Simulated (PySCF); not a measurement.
Gas-phase reaction: InH + 2 CH₂ + 4 F ⇌ InH₃ + CH₂FCF₃

Energies from PySCF, thermal terms from the rigid-rotor harmonic-oscillator model, ideal gas at 1 bar. † marks an energy on the PBE0/def2-TZVP geometry and frequencies. MP2 freezes the core. Open shells (unrestricted): CH₂ (multiplicity 3), F (multiplicity 2, electronic degeneracy 6); the rest are closed-shell singlets. Spin-orbit splitting is ignored; it lowers the true energy and changes the entropy of F. In: scalar-relativistic def2 core potential, no spin-orbit coupling. InH, InH₃: computed as isolated molecules; such fragments, hydroxides, amides, oligomers or adducts are transient or little studied in the gas. MP2 isn't extrapolated to the basis-set limit; its ΔH°(298 K) is -2004.5 kJ in def2-SVP and -2064.9 kJ in def2-TZVPP. The harmonic model lacks anharmonicity and excited electronic states, which grow with temperature; levels with a mode under 35 cm⁻¹ are left out. Internal rotation in CH₂FCF₃ is treated as a harmonic vibration of one conformer, which makes the entropy rough.

ΔH° and ΔS° at 298 K: HF/def2-TZVP† -1231 kJ, -695 J/K; M06-2X/def2-TZVP† -2006 kJ, -695 J/K; MP2/def2-TZVPP† -2065 kJ, -695 J/K; PBE0/def2-QZVP† -1986 kJ, -695 J/K; r2SCAN/def2-TZVP† -1989 kJ, -695 J/K.

With the heat capacities included, give log10 K (1 bar) at 500, 600, 800, 1600, 2000 K from HF/def2-TZVP†, M06-2X/def2-TZVP†, MP2/def2-TZVPP†, PBE0/def2-QZVP†, r2SCAN/def2-TZVP†.


```json
[
 {"T (K)": "500", "HF/def2-TZVP†": "92.0", "M06-2X/def2-TZVP†": "173.0", "MP2/def2-TZVPP†": "179.2", "PBE0/def2-QZVP†": "170.9", "r2SCAN/def2-TZVP†": "171.2"},
 {"T (K)": "600", "HF/def2-TZVP†": "70.5", "M06-2X/def2-TZVP†": "138.0", "MP2/def2-TZVPP†": "143.1", "PBE0/def2-QZVP†": "136.2", "r2SCAN/def2-TZVP†": "136.4"},
 {"T (K)": "800", "HF/def2-TZVP†": "43.5", "M06-2X/def2-TZVP†": "94.1", "MP2/def2-TZVPP†": "98.0", "PBE0/def2-QZVP†": "92.8", "r2SCAN/def2-TZVP†": "93.0"},
 {"T (K)": "1600", "HF/def2-TZVP†": "3.2", "M06-2X/def2-TZVP†": "28.6", "MP2/def2-TZVPP†": "30.5", "PBE0/def2-QZVP†": "27.9", "r2SCAN/def2-TZVP†": "28.0"},
 {"T (K)": "2000", "HF/def2-TZVP†": "-4.7", "M06-2X/def2-TZVP†": "15.5", "MP2/def2-TZVPP†": "17.1", "PBE0/def2-QZVP†": "15.0", "r2SCAN/def2-TZVP†": "15.1"}
]
```
